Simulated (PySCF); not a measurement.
Gas-phase reaction: 2 CF4 → C2F5 + 3 F

Computed with PySCF and rigid-rotor harmonic-oscillator thermochemistry at 1 bar. † marks an energy on the PBE0/def2-TZVP geometry and frequencies; other levels use their own. Open shells (unrestricted): C2F5 (multiplicity 2), F (multiplicity 2); the rest are closed-shell singlets. Spin-orbit splitting is ignored; it lowers the true energy and changes the entropy of F. C2F5: computed as isolated molecules; such fragments, hydroxides, amides, oligomers or adducts are transient or little studied in the gas.

PBE0/def2-TZVP gives ΔH°(298 K) = 1185 kJ.

### Question
What do ωB97X-V/def2-TZVP†, PBE/def2-TZVP†, M06-2X/def2-TZVP† give?

### Answer
ωB97X-V/def2-TZVP†: 1202 kJ; PBE/def2-TZVP†: 1241 kJ; M06-2X/def2-TZVP†: 1215 kJ. For scale, ΔH°(298 K) is 1185 kJ at this level, 1212 kJ at ωB97M-V/def2-TZVP†, and runs from 799 to 1490 kJ over the 18 levels computed († marks an energy on the PBE0/def2-TZVP geometry).
